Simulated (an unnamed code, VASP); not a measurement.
# Cross-check of GaB3As4 between VASP and the unnamed code, part 2 of 3

One calculation is typed for both programs; each brings its own data sets. How far apart do they land? The cell is generated by rule, not measured, and may not be a known phase. The cell is taken from a series of runs on this material, whose earlier steps may have relaxed, scaled, displaced or heated it; both programs get it as it stands.

VASP 6.6.1 and the unnamed code.

So far: Set-up; VASP: zone-centre phonons, LDA.

## Step 2: VASP: zone-centre phonons, LDA (continued)

Level of this step: LDA; plane waves and PAW (B, Ga_d, As); invented cell (VASP).

Parts of OUTCAR (step 2):

```text
ion  position               nearest neighbor table
   1  0.000  0.000  0.000-   5 2.11   6 2.11   7 2.11   8 2.11
   2  0.500  0.500  0.000-   5 2.11   6 2.11   7 2.11   8 2.11
   3  0.500  0.000  0.500-   5 2.11   6 2.11   7 2.11   8 2.11
   4  0.000  0.500  0.500-   5 2.29   6 2.29   7 2.29   8 2.29
   5  0.266  0.234  0.234-   1 2.11   2 2.11   3 2.11   4 2.29
   6  0.734  0.766  0.234-   1 2.11   2 2.11   3 2.11   4 2.29
   7  0.734  0.234  0.766-   1 2.11   2 2.11   3 2.11   4 2.29
   8  0.266  0.766  0.766-   1 2.11   2 2.11   3 2.11   4 2.29

  LATTYP: Found a simple cubic cell.
 ALAT       =     4.9618226287

 Subroutine GETGRP returns: Found 24 space group operations
 (whereof  8 operations were pure point group operations)

The static configuration has the point symmetry D_2d.
 The point group associated with its full space group is T_d .

 Found     20 irreducible k-points:

   k-points           NKPTS =     20   k-points in BZ     NKDIM =     20   number of bands    NBANDS=     29

   dimension x,y,z NGX =    36 NGY =   36 NGZ =   36
   dimension x,y,z NGXF=    72 NGYF=   72 NGZF=   72

   ENCUT  =  500.0 eV  36.75 Ry    6.06 a.u.   9.05  9.05  9.05*2*pi/ulx,y,z

   NELECT =      42.0000    total number of electrons

 k-points in reciprocal lattice and weights: Automatic mesh
   0.00000000  0.00000000  0.00000000       0.005
   0.16666667  0.00000000  0.00000000       0.028
   0.33333333  0.00000000  0.00000000       0.028
   0.50000000  0.00000000  0.00000000       0.014
   0.16666667  0.16666667  0.00000000       0.056
   0.33333333  0.16666667  0.00000000       0.111
   0.50000000  0.16666667  0.00000000       0.056
   0.33333333  0.33333333  0.00000000       0.056
   0.50000000  0.33333333  0.00000000       0.056
[...]
0.50000000  0.50000000  0.33333333       0.028
   0.50000000  0.50000000  0.50000000       0.005

 average (electrostatic) potential at core
       1 -32.7332       2 -32.7332       3 -32.7332       4 -65.4684       5 -52.2799
       6 -52.2799       7 -52.2799       8 -52.2799

  Total        0.5214051      0.5214051      0.5214051      0.0000000      0.0000000      0.0000000
  in kB        6.8385209      6.8385209      6.8385209      0.0000000      0.0000000      0.0000000
  external PRESSURE =       6.8385209 kB  Pullay stress =       0.0000000 kB

  energy-cutoff  :      500.00
  volume of cell :      122.16
      direct lattice vectors                 reciprocal lattice vectors
     4.961822629  0.000000000  0.000000000     0.201538845  0.000000000  0.000000000
     0.000000000  4.961822629  0.000000000     0.000000000  0.201538845  0.000000000
     0.000000000  0.000000000  4.961822629     0.000000000  0.000000000  0.201538845

 POSITION                                       TOTAL-FORCE (eV/Angst)
 -----------------------------------------------------------------------------------
[...]
1 f  =   19.572212 THz   122.975837 2PiTHz  652.858731 cm-1    80.944130 meV
             X         Y         Z           dx          dy          dz
      0.000000  0.000000  0.000000    -0.293250    0.056008   -0.086511
      2.480911  2.480911  0.000000     0.654538   -0.025093   -0.086511
      2.480911  0.000000  2.480911     0.654538    0.056008    0.038759
      0.000000  2.480911  2.480911    -0.034756   -0.002974    0.004594
      1.321791  1.159121  1.159121    -0.088543    0.003184    0.020305
      3.640032  3.802702  1.159121    -0.086040    0.000680    0.002984
      3.640032  1.159121  3.802702    -0.090164   -0.018261    0.021926
      1.321791  3.802702  3.802702    -0.087661   -0.015758    0.001364

   2 f  =   19.572212 THz   122.975837 2PiTHz  652.858731 cm-1    80.944130 meV
             X         Y         Z           dx          dy          dz
      0.000000  0.000000  0.000000     0.035416   -0.084028   -0.652481
      2.480911  2.480911  0.000000    -0.079049    0.037647   -0.652481
      2.480911  0.000000  2.480911    -0.079049   -0.084028    0.292329
      0.000000  2.480911  2.480911     0.004197    0.004462    0.034646
      1.321791  1.159121  1.159121    -0.000017    0.019607    0.087897
      3.640032  3.802702  1.159121     0.018865    0.000726    0.087753
      3.640032  1.159121  3.802702     0.002415    0.003013    0.085466
      1.321791  3.802702  3.802702     0.021297    0.021895    0.090185

   3 f  =   19.572212 THz   122.975837 2PiTHz  652.858731 cm-1    80.944130 meV
             X         Y         Z           dx          dy          dz
      0.000000  0.000000  0.000000     0.029625    0.654861   -0.076324
      2.480911  2.480911  0.000000    -0.066123   -0.293395   -0.076324
      2.480911  0.000000  2.480911    -0.066123    0.654861    0.034195
      0.000000  2.480911  2.480911     0.003511   -0.034773    0.004053
      1.321791  1.159121  1.159121     0.017271   -0.087998   -0.000159
      3.640032  3.802702  1.159121     0.019480   -0.090207    0.020705
      3.640032  1.159121  3.802702    -0.001679   -0.088293    0.018792
      1.321791  3.802702  3.802702     0.000529   -0.086084    0.001755

   4 f  =   18.066264 THz   113.513685 2PiTHz  602.625704 cm-1    74.716031 meV
             X         Y         Z           dx          dy          dz
      0.000000  0.000000  0.000000    -0.762571   -0.053670   -0.081260
      2.480911  2.480911  0.000000    -0.144942   -0.282371   -0.081260
      2.480911  0.000000  2.480911    -0.144942   -0.053670   -0.427529
      0.000000  2.480911  2.480911    -0.040221   -0.014894   -0.022550
      1.321791  1.159121  1.159121     0.150935    0.060087    0.089401
      3.640032  3.802702  1.159121     0.101210    0.109812    0.033550
      3.640032  1.159121  3.802702     0.118093    0.021119    0.122243
      1.321791  3.802702  3.802702     0.068368   -0.028606    0.000708

   5 f  =   18.066264 THz   113.513685 2PiTHz  602.625704 cm-1    74.716031 meV
             X         Y         Z           dx          dy          dz
      0.000000  0.000000  0.000000     0.350937    0.051449   -0.152956
      2.480911  2.480911  0.000000     0.066702    0.270686   -0.152956
      2.480911  0.000000  2.480911     0.066702    0.051449   -0.804736
      0.000000  2.480911  2.480911     0.018510    0.014277   -0.042445
      1.321791  1.159121  1.159121    -0.019405   -0.106129    0.111048
      3.640032  3.802702  1.159121    -0.113002   -0.012532    0.120381
      3.640032  1.159121  3.802702     0.012078    0.028284    0.079565
      1.321791  3.802702  3.802702    -0.081519   -0.065313    0.151864

   6 f  =   18.066264 THz   113.513685 2PiTHz  602.625704 cm-1    74.716031 meV
             X         Y         Z           dx          dy          dz
      0.000000  0.000000  0.000000     0.373307   -0.158001   -0.022204
      2.480911  2.480911  0.000000     0.070954   -0.831278   -0.022204
      2.480911  0.000000  2.480911     0.070954   -0.158001   -0.116819
      0.000000  2.480911  2.480911     0.019690   -0.043845   -0.006162
      1.321791  1.159121  1.159121     0.001457    0.091028   -0.053254
      3.640032  3.802702  1.159121    -0.012130    0.104615    0.086849
      3.640032  1.159121  3.802702    -0.095227    0.148034    0.043431
      1.321791  3.802702  3.802702    -0.108814    0.134447   -0.009835

   7 f  =   16.362906 THz   102.811170 2PiTHz  545.807790 cm-1    67.671511 meV
             X         Y         Z           dx          dy          dz
      0.000000  0.000000  0.000000     0.000000    0.409796    0.210145
      2.480911  2.480911  0.000000    -0.503781   -0.000000   -0.210145
      2.480911  0.000000  2.480911     0.503781   -0.409796   -0.000000
      0.000000  2.480911  2.480911    -0.000000   -0.000000    0.000000
      1.321791  1.159121  1.159121    -0.083874    0.039727   -0.123601
      3.640032  3.802702  1.159121    -0.027011    0.096589    0.123601
      3.640032  1.159121  3.802702     0.027011   -0.039727   -0.012716
      1.321791  3.802702  3.802702     0.083874   -0.096589    0.012716

   8 f  =   16.362906 THz   102.811170 2PiTHz  545.807790 cm-1    67.671511 meV
             X         Y         Z           dx          dy          dz
      0.000000  0.000000  0.000000    -0.000000   -0.171256    0.647641
      2.480911  2.480911  0.000000     0.130849   -0.000000   -0.647641
      2.480911  0.000000  2.480911    -0.130849    0.171256   -0.000000
      0.000000  2.480911  2.480911    -0.000000   -0.000000    0.000000
      1.321791  1.159121  1.159121    -0.064452   -0.105324    0.040873
      3.640032  3.802702  1.159121     0.110791    0.069918   -0.040873
      3.640032  1.159121  3.802702    -0.110791    0.105324   -0.005467
      1.321791  3.802702  3.802702     0.064452   -0.069918    0.005467

   9 f  =   16.362906 THz   102.811170 2PiTHz  545.807790 cm-1    67.671511 meV
             X         Y         Z           dx          dy          dz
      0.000000  0.000000  0.000000    -0.000000    0.518293    0.047841
      2.480911  2.480911  0.000000     0.441557   -0.000000   -0.047841
      2.480911  0.000000  2.480911    -0.441557   -0.518293    0.000000
      0.000000  2.480911  2.480911     0.000000    0.000000    0.000000
      1.321791  1.159121  1.159121    -0.076594   -0.066212   -0.010382
      3.640032  3.802702  1.159121    -0.063649   -0.053267    0.010382
      3.640032  1.159121  3.802702     0.063649    0.066212    0.129861
      1.321791  3.802702  3.802702     0.076594    0.053267   -0.129861

  10 f  =   10.267716 THz    64.513964 2PiTHz  342.494146 cm-1    42.463843 meV
             X         Y         Z           dx          dy          dz
      0.000000  0.000000  0.000000    -0.000569   -0.026055    0.031282
      2.480911  2.480911  0.000000    -0.001633   -0.009077    0.031282
      2.480911  0.000000  2.480911    -0.001633   -0.026055    0.010898
      0.000000  2.480911  2.480911     0.028577    0.456028   -0.547527
      1.321791  1.159121  1.159121    -0.034556    0.072300   -0.005862
      3.640032  3.802702  1.159121     0.300883   -0.263139    0.256013
      3.640032  1.159121  3.802702    -0.313939   -0.280647    0.273520
      1.321791  3.802702  3.802702     0.021500    0.054792   -0.023370

  11 f  =   10.267716 THz    64.513964 2PiTHz  342.494146 cm-1    42.463843 meV
             X         Y         Z           dx          dy          dz
      0.000000  0.000000  0.000000    -0.011688    0.018596    0.013737
      2.480911  2.480911  0.000000    -0.033550    0.006478    0.013737
      2.480911  0.000000  2.480911    -0.033550    0.018596    0.004786
      0.000000  2.480911  2.480911     0.587210   -0.325480   -0.240439
    [... 145 further lines ...]
      3.640032  1.159121  3.802702     0.122747   -0.384982    0.151898
      1.321791  3.802702  3.802702     0.122900   -0.384829    0.151634

 MACROSCOPIC STATIC DIELECTRIC TENSOR IONIC CONTRIBUTION
 ------------------------------------------------------
           0.211460     0.000000     0.000000
           0.000000     0.211460    -0.000000
           0.000000    -0.000000     0.211460
 ------------------------------------------------------

 ELASTIC MODULI CONTR FROM IONIC RELAXATION (kBar)
 Direction    XX          YY          ZZ          XY          YZ          ZX
 --------------------------------------------------------------------------------
 XX         -12.2203     -5.1751     -5.1751      0.0000      0.0000      0.0000
 YY          -5.1751    -12.2203     -5.1751      0.0000      0.0000      0.0000
 ZZ          -5.1751     -5.1751    -12.2203     -0.0000      0.0000     -0.0000
 XY           0.0000      0.0000      0.0000   -275.2560     -0.0000      0.0000
 YZ           0.0000      0.0000      0.0000     -0.0000   -275.2560     -0.0000
 ZX           0.0000      0.0000      0.0000      0.0000     -0.0000   -275.2560
 --------------------------------------------------------------------------------

 PIEZOELECTRIC TENSOR IONIC CONTR  for field in x, y, z        (C/m^2)
          XX          YY          ZZ          XY          YZ          ZX
  --------------------------------------------------------------------------------
  x    -0.00000    -0.00000     0.00000     0.00000     0.18398     0.00000
  y     0.00000    -0.00000     0.00000    -0.00000     0.00000     0.18398
  z    -0.00000     0.00000     0.00000     0.18398     0.00000    -0.00000
```

Energies printed during the response cycles are not total energies of the cell. With a direct gap this small, the dielectric response converges slowly with the mesh, so tensor and charges are uncertain; a mesh that holds the point of the least gap tends to give too large a tensor.

(Continued in part 3 of 3.)

[Lines on the potential files, build, host, timing and source positions are cut from VASP's logs without a mark.]

[Logs are printed without paths, hosts, clocks, repeated set-up lines and the standing remarks that a program may print on its own settings, such as how far it seeks lower states.]

[Hosts, paths, dates, database ids (printed as entryN), source tags and the programs' standing remarks are cut or masked in the printed files.]

[VASP runs that did not converge can be left out without a line of their own.]
